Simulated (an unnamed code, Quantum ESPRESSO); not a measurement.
# 1T-HgClI, 1 layer: response to a perpendicular field, part 3 of 5

Wanted: polarisability and gap of 1T-HgClI, 1 layer against a perpendicular field.

Quantum ESPRESSO 7.5; plane-wave DFT, PBE, PseudoDojo norm-conserving pseudopotentials; geometry and cross-check by the unnamed code with PAW datasets.

So far. Step 3 (Self-consistent run: no field): The run needed 11 iterations to bring the estimated error under 1e-09 Ry; the largest force on any atom, held or free, is 0.01 eV/Å. Step 4 (Potential by pp.x): The vacuum is flat to 0.1 meV/Å, so its level is well defined. Inside the slab the curve depends on the local part of the pseudopotentials; only the vacuum level has a meaning of its own.

### Step 5. Band structure: no field

The density is frozen and the levels are solved along a path.

File f0.bands.in:

```
&control
  prefix = 'f0.bands'
  outdir = './out'
  pseudo_dir = './pseudo'
  calculation = 'bands'
  tefield = .true.
  dipfield = .true.
/
&system
  ibrav = 0
  nat = 3
  ntyp = 3
  ecutwfc = 62
  ecutrho = 248
  occupations = 'smearing'
  smearing = 'fd'
  degauss = 0.004
  edir = 3
  emaxpos = 0.97
  eopreg = 0.04
  eamp = 0.0
  nbnd = 23
/
&electrons
  conv_thr = 1e-07
  mixing_beta = 0.4
  electron_maxstep = 120
  mixing_mode = 'local-TF'
/
ATOMIC_SPECIES
  I   126.9045  I.dojo-sr-pbe-0.4.1-standard.upf
  Hg  200.5920  Hg.dojo-sr-pbe-0.4.1-standard.upf
  Cl  35.4500  Cl.dojo-sr-pbe-0.4.1-standard.upf
CELL_PARAMETERS angstrom
  4.20710506402991 0.00000000000000 -0.00000000000000
  -2.10355253201495 3.64345986184006 -0.00000000000000
  -0.00000000000000 -0.00000000000000 19.90561011980000
ATOMIC_POSITIONS crystal
  I   0.666666666667 0.333333333333 0.422543808421
  Hg  0.000000000000 0.000000000000 0.512047240533
  Cl  0.333333333333 0.666666666667 0.581267571946
K_POINTS crystal_b
4
  0.0000000000 0.0000000000 0.0000000000 14
  0.5000000000 0.0000000000 0.0000000000 14
  0.3333333333 0.3333333333 0.0000000000 14
  0.0000000000 0.0000000000 0.0000000000 1
```

Started as:

```bash
cp -r out/f0.save out/f0.bands.save
cp out/f0.xml out/f0.bands.xml
OMP_NUM_THREADS=1 mpirun -n 4 pw.x -nk 4 -in f0.bands.in > f0.bands.out
```

The program printed:

```text
[banner, memory and clock lines left out]
Program PWSCF v.7.5 starts

          URL

     Presently no symmetry can be used with electric field

     Atomic positions and unit cell read from directory:
     ./out/f0.bands.save/

     G-vector sticks info

     bravais-lattice index     =            0
     lattice parameter (alat)  =       7.9503  a.u.
     unit-cell volume          =    2059.0621 (a.u.)^3
     number of atoms/cell      =            3
     number of atomic types    =            3
     number of electrons       =        34.00
     number of Kohn-Sham states=           23
     kinetic-energy cutoff     =      62.0000  Ry
     charge density cutoff     =     248.0000  Ry
     Exchange-correlation= PBE
                           (   1   4   3   4   0   0   0)

     celldm(1)=   7.950276  celldm(2)=   0.000000  celldm(3)=   0.000000
     celldm(4)=   0.000000  celldm(5)=   0.000000  celldm(6)=   0.000000

     crystal axes: (cart. coord. in units of alat)
               a(1) = (   1.000000   0.000000  -0.000000 )
               a(2) = (  -0.500000   0.866025  -0.000000 )
               a(3) = (  -0.000000  -0.000000   4.731427 )

     reciprocal axes: (cart. coord. in units 2 pi/alat)
               b(1) = (  1.000000  0.577350  0.000000 )
               b(2) = (  0.000000  1.154701  0.000000 )
               b(3) = (  0.000000  0.000000  0.211353 )

     PseudoPot. # 1 for I  read from file:
     ./pseudo/I.dojo-sr-pbe-0.4.1-standard.upf
     Pseudo is Norm-conserving + core correction, Zval =  7.0
     Generated using ONCVPSP code by D. R. Hamann
     Using radial grid of 1196 points,  6 beta functions with:
                l(1) =   0
                l(2) =   0
                l(3) =   1
                l(4) =   1
                l(5) =   2
                l(6) =   2

     PseudoPot. # 2 for Hg read from file:
     ./pseudo/Hg.dojo-sr-pbe-0.4.1-standard.upf
     Pseudo is Norm-conserving + core correction, Zval = 20.0
     Generated using ONCVPSP code by D. R. Hamann
     Using radial grid of 1262 points,  7 beta functions with:
                l(1) =   0
                l(2) =   0
                l(3) =   1
                l(4) =   1
                l(5) =   2
                l(6) =   2
                l(7) =   3

     PseudoPot. # 3 for Cl read from file:
     ./pseudo/Cl.dojo-sr-pbe-0.4.1-standard.upf
     Pseudo is Norm-conserving + core correction, Zval =  7.0
     Generated using ONCVPSP code by D. R. Hamann
     Using radial grid of 1028 points,  6 beta functions with:
                l(1) =   0
                l(2) =   0
                l(3) =   1
                l(4) =   1
                l(5) =   2
                l(6) =   2

     atomic species   valence    mass     pseudopotential
     I                 7.00   126.90450     I ( 1.00)
     Hg               20.00   200.59200     Hg( 1.00)
     Cl                7.00    35.45000     Cl( 1.00)

     No symmetry found

   Cartesian axes

     site n.     atom                  positions (alat units)
         1        I      tau(   1) = (   0.5000000   0.2886751   1.9992351  )
         2        Hg     tau(   2) = (   0.0000000   0.0000000   2.4227141  )
         3        Cl     tau(   3) = (  -0.0000000   0.5773503   2.7502250  )

     number of k points=    43  Fermi-Dirac smearing, width (Ry)=  0.0040
                       cart. coord. in units 2pi/alat
        k(    1) = (   0.0000000   0.0000000   0.0000000), wk =   0.0465116
        k(    2) = (   0.0357143   0.0206197   0.0000000), wk =   0.0465116
        k(    3) = (   0.0714286   0.0412393   0.0000000), wk =   0.0465116
        k(    4) = (   0.1071429   0.0618590   0.0000000), wk =   0.0465116
        k(    5) = (   0.1428571   0.0824786   0.0000000), wk =   0.0465116
        k(    6) = (   0.1785714   0.1030983   0.0000000), wk =   0.0465116
        k(    7) = (   0.2142857   0.1237179   0.0000000), wk =   0.0465116
        k(    8) = (   0.2500000   0.1443376   0.0000000), wk =   0.0465116
        k(    9) = (   0.2857143   0.1649572   0.0000000), wk =   0.0465116
        k(   10) = (   0.3214286   0.1855769   0.0000000), wk =   0.0465116
        k(   11) = (   0.3571429   0.2061965   0.0000000), wk =   0.0465116
        k(   12) = (   0.3928571   0.2268162   0.0000000), wk =   0.0465116
        k(   13) = (   0.4285714   0.2474358   0.0000000), wk =   0.0465116
        k(   14) = (   0.4642857   0.2680555   0.0000000), wk =   0.0465116
        k(   15) = (   0.5000000   0.2886751   0.0000000), wk =   0.0465116
        k(   16) = (   0.4880952   0.3092948   0.0000000), wk =   0.0465116
        k(   17) = (   0.4761905   0.3299144   0.0000000), wk =   0.0465116
        k(   18) = (   0.4642857   0.3505341   0.0000000), wk =   0.0465116
        k(   19) = (   0.4523810   0.3711537   0.0000000), wk =   0.0465116
        k(   20) = (   0.4404762   0.3917734   0.0000000), wk =   0.0465116
        k(   21) = (   0.4285714   0.4123930   0.0000000), wk =   0.0465116
        k(   22) = (   0.4166667   0.4330127   0.0000000), wk =   0.0465116
        k(   23) = (   0.4047619   0.4536324   0.0000000), wk =   0.0465116
        k(   24) = (   0.3928571   0.4742520   0.0000000), wk =   0.0465116
        k(   25) = (   0.3809524   0.4948717   0.0000000), wk =   0.0465116
        k(   26) = (   0.3690476   0.5154913   0.0000000), wk =   0.0465116
        k(   27) = (   0.3571429   0.5361110   0.0000000), wk =   0.0465116
        k(   28) = (   0.3452381   0.5567306   0.0000000), wk =   0.0465116
        k(   29) = (   0.3333333   0.5773503   0.0000000), wk =   0.0465116
        k(   30) = (   0.3095238   0.5361110   0.0000000), wk =   0.0465116
        k(   31) = (   0.2857143   0.4948717   0.0000000), wk =   0.0465116
        k(   32) = (   0.2619048   0.4536324   0.0000000), wk =   0.0465116
        k(   33) = (   0.2380952   0.4123930   0.0000000), wk =   0.0465116
        k(   34) = (   0.2142857   0.3711537   0.0000000), wk =   0.0465116
        k(   35) = (   0.1904762   0.3299144   0.0000000), wk =   0.0465116
        k(   36) = (   0.1666667   0.2886751   0.0000000), wk =   0.0465116
        k(   37) = (   0.1428571   0.2474358   0.0000000), wk =   0.0465116
        k(   38) = (   0.1190476   0.2061965   0.0000000), wk =   0.0465116
        k(   39) = (   0.0952381   0.1649572   0.0000000), wk =   0.0465116
        k(   40) = (   0.0714286   0.1237179   0.0000000), wk =   0.0465116
        k(   41) = (   0.0476190   0.0824786   0.0000000), wk =   0.0465116
        k(   42) = (   0.0238095   0.0412393   0.0000000), wk =   0.0465116
        k(   43) = (   0.0000000   0.0000000   0.0000000), wk =   0.0465116

[...]
-116.7471 -65.0853 -65.0850 -65.0849 -16.8546 -14.4514  -8.8215  -8.7756
    -8.5518  -8.3362  -8.3309  -7.1457  -5.9763  -5.0270  -4.8123  -3.5812
    -3.2827  -1.2676   2.3744   3.8727   4.3776   4.6204   5.4038

          k = 0.4881 0.3093 0.0000 ( 17006 PWs)   bands (ev):

  -116.7471 -65.0853 -65.0850 -65.0849 -16.8544 -14.4508  -8.8206  -8.7736
    -8.5515  -8.3375  -8.3316  -7.1475  -5.9724  -5.0344  -4.8112  -3.5805
    -3.2947  -1.2587   2.3923   3.8737   4.3828   4.5973   5.4170

          k = 0.4762 0.3299 0.0000 ( 16992 PWs)   bands (ev):

  -116.7471 -65.0853 -65.0850 -65.0849 -16.8538 -14.4491  -8.8177  -8.7674
    -8.5506  -8.3413  -8.3340  -7.1531  -5.9607  -5.0556  -4.8090  -3.5785
    -3.3290  -1.2333   2.4447   3.8761   4.3969   4.5382   5.4487

          k = 0.4643 0.3505 0.0000 ( 17006 PWs)   bands (ev):

  -116.7471 -65.0853 -65.0850 -65.0849 -16.8529 -14.4462  -8.8129  -8.7574
    -8.5491  -8.3472  -8.3380  -7.1623  -5.9413  -5.0876  -4.8075  -3.5769
    -3.3811  -1.1941   2.5290   3.8776   4.4031   4.4786   5.4847

          k = 0.4524 0.3712 0.0000 ( 17010 PWs)   bands (ev):

  -116.7471 -65.0853 -65.0850 -65.0849 -16.8516 -14.4424  -8.8061  -8.7439
    -8.5471  -8.3549  -8.3439  -7.1748  -5.9147  -5.1275  -4.8090  -3.5796
    -3.4422  -1.1450   2.6405   3.8739   4.3483   4.4914   5.5173

          k = 0.4405 0.3918 0.0000 ( 16996 PWs)   bands (ev):

  -116.7471 -65.0853 -65.0850 -65.0849 -16.8501 -14.4377  -8.7974  -8.7274
    -8.5447  -8.3642  -8.3514  -7.1903  -5.8813  -5.1720  -4.8155  -3.6000
    -3.4935  -1.0902   2.7722   3.8589   4.2859   4.5411   5.5467

          k = 0.4286 0.4124 0.0000 ( 16992 PWs)   bands (ev):

  -116.7471 -65.0853 -65.0850 -65.0849 -16.8483 -14.4323  -8.7868  -8.7088
    -8.5419  -8.3746  -8.3605  -7.2083  -5.8417  -5.2184  -4.8290  -3.6534
    -3.5142  -1.0339   2.9148   3.8293   4.2502   4.6060   5.5751

          k = 0.4167 0.4330 0.0000 ( 16982 PWs)   bands (ev):

  -116.7471 -65.0853 -65.0850 -65.0849 -16.8465 -14.4265  -8.7745  -8.6889
    -8.5387  -8.3859  -8.3709  -7.2280  -5.7967  -5.2641  -4.8515  -3.7222
    -3.5166  -0.9796   3.0551   3.7931   4.2463   4.6826   5.6034

          k = 0.4048 0.4536 0.0000 ( 16988 PWs)   bands (ev):

  -116.7471 -65.0852 -65.0850 -65.0849 -16.8445 -14.4205  -8.7606  -8.6693
    -8.5348  -8.3977  -8.3822  -7.2486  -5.7474  -5.3067  -4.8845  -3.7887
    -3.5138  -0.9302   3.1747   3.7687   4.2686   4.7686   5.6314

          k = 0.3929 0.4743 0.0000 ( 17014 PWs)   bands (ev):

  -116.7471 -65.0852 -65.0851 -65.0849 -16.8426 -14.4146  -8.7454  -8.6520
    -8.5297  -8.4095  -8.3939  -7.2690  -5.6955  -5.3435  -4.9285  -3.8455
    -3.5097  -0.8880   3.2537   3.7749   4.3102   4.8604   5.6571

          k = 0.3810 0.4949 0.0000 ( 17016 PWs)   bands (ev):

  -116.7471 -65.0852 -65.0851 -65.0849 -16.8409 -14.4090  -8.7291  -8.6394
    -8.5222  -8.4214  -8.4050  -7.2879  -5.6440  -5.3713  -4.9825  -3.8898
    -3.5056  -0.8541   3.2867   3.8131   4.3643   4.9525   5.6758

          k = 0.3690 0.5155 0.0000 ( 17024 PWs)   bands (ev):

  -116.7471 -65.0852 -65.0851 -65.0849 -16.8393 -14.4041  -8.7121  -8.6338
    -8.5115  -8.4334  -8.4146  -7.3043  -5.5982  -5.3851  -5.0438  -3.9213
    -3.5021  -0.8292   3.2901   3.8637   4.4221   5.0373   5.6822

          k = 0.3571 0.5361 0.0000 ( 17026 PWs)   bands (ev):

  -116.7471 -65.0852 -65.0851 -65.0849 -16.8381 -14.4003  -8.6951  -8.6358
    -8.4978  -8.4456  -8.4219  -7.3169  -5.5665  -5.3783  -5.1073  -3.9412
    -3.4994  -0.8129   3.2830   3.9077   4.4724   5.1059   5.6752

          k = 0.3452 0.5567 0.0000 ( 17036 PWs)   bands (ev):

  -116.7471 -65.0852 -65.0851 -65.0849 -16.8373 -14.3977  -8.6790  -8.6439
    -8.4833  -8.4576  -8.4266  -7.3249  -5.5526  -5.3525  -5.1642  -3.9517
    -3.4977  -0.8042   3.2760   3.9360   4.5052   5.1501   5.6635

          k = 0.3333 0.5774 0.0000 ( 16998 PWs)   bands (ev):

  -116.7471 -65.0852 -65.0852 -65.0849 -16.8370 -14.3968  -8.6690  -8.6515
    -8.4724  -8.4670  -8.4283  -7.3277  -5.5499  -5.3342  -5.1917  -3.9548
    -3.4971  -0.8017   3.2734   3.9458   4.5161   5.1647   5.6582

          k = 0.3095 0.5361 0.0000 ( 17034 PWs)   bands (ev):

  -116.7471 -65.0852 -65.0851 -65.0849 -16.8383 -14.4009  -8.6971  -8.6309
    -8.4922  -8.4568  -8.4202  -7.3166  -5.5533  -5.3873  -5.1051  -3.9452
    -3.4999  -0.8082   3.2834   3.9057   4.4813   5.1233   5.6656

          k = 0.2857 0.4949 0.0000 ( 17008 PWs)   bands (ev):

  -116.7471 -65.0852 -65.0851 -65.0849 -16.8426 -14.4143  -8.7335  -8.6125
    -8.5141  -8.4585  -8.4058  -7.2853  -5.5617  -5.4209  -4.9655  -3.9205
    -3.5095  -0.8185   3.3067   3.7895   4.4034   5.0553   5.6036

          k = 0.2619 0.4536 0.0000 ( 17030 PWs)   bands (ev):

  -116.7471 -65.0852 -65.0851 -65.0849 -16.8502 -14.4376  -8.7650  -8.6049
    -8.5379  -8.4641  -8.3974  -7.2381  -5.5586  -5.3959  -4.8237  -3.8820
    -3.5270  -0.8224   3.3287   3.6155   4.3176   4.9885   5.4108

          k = 0.2381 0.4124 0.0000 ( 17032 PWs)   bands (ev):

  -116.7471 -65.0852 -65.0850 -65.0849 -16.8614 -14.4704  -8.7888  -8.6133
    -8.5587  -8.4723  -8.3968  -7.1792  -5.5131  -5.3367  -4.6906  -3.8302
    -3.5493  -0.8152   3.3222   3.4199   4.2539   4.8788   5.1893

          k = 0.2143 0.3712 0.0000 ( 17002 PWs)   bands (ev):

  -116.7471 -65.0852 -65.0850 -65.0849 -16.8759 -14.5112  -8.8057  -8.6446
    -8.5668  -8.4824  -8.4040  -7.1106  -5.4158  -5.2583  -4.5694  -3.7787
    -3.5596  -0.7985   3.1653   3.3355   4.2205   4.6899   5.0294

          k = 0.1905 0.3299 0.0000 ( 16996 PWs)   bands (ev):

  -116.7471 -65.0852 -65.0850 -65.0849 -16.8933 -14.5578  -8.8190  -8.6897
    -8.5688  -8.4922  -8.4174  -7.0336  -5.2748  -5.1654  -4.4579  -3.7665
    -3.5181  -0.7796   2.9620   3.2717   4.1818   4.4783   4.8579

          k = 0.1667 0.2887 0.0000 ( 17002 PWs)   bands (ev):

  -116.7471 -65.0851 -65.0849 -65.0849 -16.9128 -14.6073  -8.8320  -8.7388
    -8.5744  -8.4977  -8.4333  -6.9499  -5.1222  -5.0430  -4.3508  -3.7957
    -3.4222  -0.7709   2.7914   3.1660   4.0615   4.3126   4.6750

          k = 0.1429 0.2474 0.0000 ( 16958 PWs)   bands (ev):

  -116.7471 -65.0851 -65.0849 -65.0849 -16.9335 -14.6566  -8.8470  -8.7865
    -8.5899  -8.4961  -8.4468  -6.8637  -4.9987  -4.8732  -4.2480  -3.8209
    -3.3079  -0.7873   2.6750   3.0156   3.8717   4.1679   4.5601

          k = 0.1190 0.2062 0.0000 ( 16954 PWs)   bands (ev):

  -116.7471 -65.0850 -65.0849 -65.0849 -16.9541 -14.7031  -8.8643  -8.8293
    -8.6155  -8.4887  -8.4545  -6.7810  -4.8804  -4.7069  -4.1765  -3.7805
    -3.1969  -0.8419   2.6090   2.8389   3.6854   4.0218   4.4675

          k = 0.0952 0.1650 0.0000 ( 16920 PWs)   bands (ev):

  -116.7471 -65.0850 -65.0849 -65.0849 -16.9733 -14.7443  -8.8825  -8.8650
    -8.6462  -8.4787  -8.4570  -6.7081  -4.7557  -4.5787  -4.1701  -3.6260
    -3.1007  -0.9387   2.4812   2.7485   3.5489   3.8913   4.3462

          k = 0.0714 0.1237 0.0000 ( 16894 PWs)   bands (ev):

  -116.7471 -65.0849 -65.0849 -65.0849 -16.9899 -14.7782  -8.8997  -8.8926
    -8.6760  -8.4687  -8.4565  -6.6498  -4.6293  -4.4925  -4.1983  -3.4011
    -3.0253  -1.0669   2.2405   2.7772   3.5034   3.7893   4.2053

          k = 0.0476 0.0825 0.0000 ( 16888 PWs)   bands (ev):

  -116.7471 -65.0849 -65.0849 -65.0848 -17.0027 -14.8034  -8.9139  -8.9119
    -8.7003  -8.4604  -8.4550  -6.6084  -4.5154  -4.4400  -4.2291  -3.1724
    -2.9727  -1.2022   1.9984   2.8022   3.5567   3.7387   4.0829

          k = 0.0238 0.0412 0.0000 ( 16870 PWs)   bands (ev):

  -116.7471 -65.0849 -65.0848 -65.0848 -17.0107 -14.8189  -8.9233  -8.9230
    -8.7161  -8.4550  -8.4537  -6.5840  -4.4340  -4.4126  -4.2499  -2.9986
    -2.9423  -1.3097   1.8211   2.8024   3.5923   3.8187   4.0031

          k = 0.0000 0.0000 0.0000 ( 16859 PWs)   bands (ev):

  -116.7471 -65.0849 -65.0848 -65.0848 -17.0135 -14.8241  -8.9267  -8.9267
    -8.7215  -8.4532  -8.4532  -6.5760  -4.4042  -4.4042  -4.2570  -2.9325
    -2.9325  -1.3517   1.7558   2.7992   3.5890   3.9742   3.9757

     XML data file, pseudopotentials, collected wavefunctions

[key lines of the parts left out:]
Dipole field         -0.0008 Ry au,
```

Band numbers count within the set of bands kept for display. The electronic bands at the labelled points (eV, zero at the highest filled level of the SCF mesh; v1 is the highest filled band, c1 the lowest empty one):

| point | v4 | v3 | v2 | v1 | c1 | c2 | c3 | c4 |
| --- | --- | --- | --- | --- | --- | --- | --- | --- |
| Γ | -1.47 | -1.32 | 0.00 | 0.00 | 1.58 | 4.69 | 5.73 | 6.52 |
| halfway | -1.75 | -1.43 | -0.94 | -0.22 | 2.08 | 5.23 | 6.20 | 6.91 |
| M | -2.09 | -1.88 | -0.65 | -0.35 | 1.66 | 5.31 | 6.81 | 7.31 |
| halfway | -2.33 | -1.92 | -0.79 | -0.58 | 1.95 | 5.99 | 6.73 | 7.18 |
| K | -2.40 | -2.26 | -1.02 | -0.56 | 2.13 | 6.21 | 6.88 | 7.45 |
| halfway | -2.11 | -1.42 | -0.86 | -0.49 | 2.16 | 5.72 | 6.10 | 6.99 |
| Γ | -1.47 | -1.32 | 0.00 | 0.00 | 1.58 | 4.69 | 5.73 | 6.52 |

Along this path the valence top lies at Γ and the conduction bottom at Γ.

### Step 6. Self-consistent run: field 0.1 V/Å

eamp is the field in Hartree atomic units (1 a.u. = 51.42 V/Å). With dipfield on, it is the field in the vacuum beside an isolated sheet. The run starts from the density of the one before.

File f1.in:

```
&control
  prefix = 'f1'
  outdir = './out'
  pseudo_dir = './pseudo'
  calculation = 'scf'
  tprnfor = .true.
  tefield = .true.
  dipfield = .true.
/
&system
  ibrav = 0
  nat = 3
  ntyp = 3
  ecutwfc = 62
  ecutrho = 248
  occupations = 'smearing'
  smearing = 'fd'
  degauss = 0.004
  edir = 3
  emaxpos = 0.97
  eopreg = 0.04
  eamp = 0.00194469
/
&electrons
  conv_thr = 1e-09
  mixing_beta = 0.4
  electron_maxstep = 120
  mixing_mode = 'plain'
  startingpot = 'file'
/
ATOMIC_SPECIES
  I   126.9045  I.dojo-sr-pbe-0.4.1-standard.upf
  Hg  200.5920  Hg.dojo-sr-pbe-0.4.1-standard.upf
  Cl  35.4500  Cl.dojo-sr-pbe-0.4.1-standard.upf
CELL_PARAMETERS angstrom
  4.20710506402991 0.00000000000000 -0.00000000000000
  -2.10355253201495 3.64345986184006 -0.00000000000000
  -0.00000000000000 -0.00000000000000 19.90561011980000
ATOMIC_POSITIONS crystal
  I   0.666666666667 0.333333333333 0.422543808421
  Hg  0.000000000000 0.000000000000 0.512047240533
  Cl  0.333333333333 0.666666666667 0.581267571946
K_POINTS automatic
  12 12 1 0 0 0
```

Started as:

```bash
cp -r out/f0.save out/f1.save
OMP_NUM_THREADS=1 mpirun -n 4 pw.x -nk 4 -in f1.in > f1.out
```

The program printed:

```text
[banner, memory and clock lines left out]
Program PWSCF v.7.5 starts
[...]
number of electrons       =        34.00
     number of Kohn-Sham states=           21
     kinetic-energy cutoff     =      62.0000  Ry
     charge density cutoff     =     248.0000  Ry
[...]
number of k points=    74  Fermi-Dirac smearing, width (Ry)=  0.0040
[...]
Dense  grid:   135789 G-vectors     FFT dimensions: (  40,  40, 192)
     The initial density is read from file :
[...]
Starting wfcs are   18 randomized atomic wfcs +    3 random wfcs
[...]
estimated scf accuracy    <       0.00489762 Ry
[...]
estimated scf accuracy    <       0.01435960 Ry
[...]
estimated scf accuracy    <       0.00000834 Ry
[...]
estimated scf accuracy    <       0.00000214 Ry
[...]
estimated scf accuracy    <       0.00000040 Ry
[...]
estimated scf accuracy    <       0.00000002 Ry
[...]
estimated scf accuracy    <          1.7E-09 Ry
[...]
estimated scf accuracy    <          1.3E-09 Ry
[...]
Computed dipole along edir(3) :
        Dipole               -0.0553 Ry au,         -0.1406 Debye
        Dipole field         -0.0003 Ry au,
        E field amplitude [Ha a.u.]:  1.9447E-03
        Potential amp.        0.1648 Ry
        Total length         36.1115 bohr
[...]
the Fermi energy is    -2.1253 ev
!    total energy              =    -391.99373709 Ry
     estimated scf accuracy    <          2.2E-10 Ry
     smearing contrib. (-TS)   =      -0.00000000 Ry
     internal energy E=F+TS    =    -391.99373709 Ry
[...]
one-electron contribution =   -1277.57498466 Ry
     hartree contribution      =     635.54750097 Ry
     xc contribution           =     -72.05957826 Ry
     ewald contribution        =     322.09309113 Ry
     electric field correction =       0.00023374 Ry
     convergence has been achieved in   9 iterations
[...]
Total force =     0.002330     Total SCF correction =     0.000197
[...]
```

Numbers from this step:

- free energy: -5333.3465 eV
- Fermi energy: -2.125 eV
- dipole along the normal: -0.02927 e·Å
- valence top, on the run's zero: -2.946 eV
- conduction bottom, on the run's zero: -1.355 eV
- gap by band count: 1.591 eV

The dipole goes from -0.0699 to -0.0293 e Å, 0.4060 e Å per V/Å.

### Step 7. Electrostatic potential

File f1.pot.in:

```
&inputpp
  prefix = 'f1'
  outdir = './out'
  filplot = 'f1.pot.dat'
  plot_num = 11
/
```

Started as:

```bash
OMP_NUM_THREADS=1 mpirun -n 4 pp.x -in f1.pot.in > f1.pot.out
```

Numbers from this step:

```
slope of the potential above                                          : 0.1000 eV/Å
upper vacuum line continued to the top atoms, over the valence top    : 6.842 eV
slope of the potential below                                          : 0.09997 eV/Å
lower vacuum line continued to the bottom atoms, over the valence top : 6.181 eV
```

The slope in the vacuum is 0.100 eV/Å for an applied 0.10 V/Å, as it should be.

(Part 3 of 5 ends here.)

[Logs are printed without paths, hosts, clocks, repeated set-up lines and the standing remarks that a program may print on its own settings, such as how far it seeks lower states.]

[Hosts, paths, dates, database ids (printed as entryN), source tags and the programs' standing remarks are cut or masked in the printed files.]

[Maps of the electrostatic potential energy from the unnamed code leave out the sawtooth potential of an applied field or a dipole correction, so their vacuum need not be flat; planar profiles and work functions include it.]
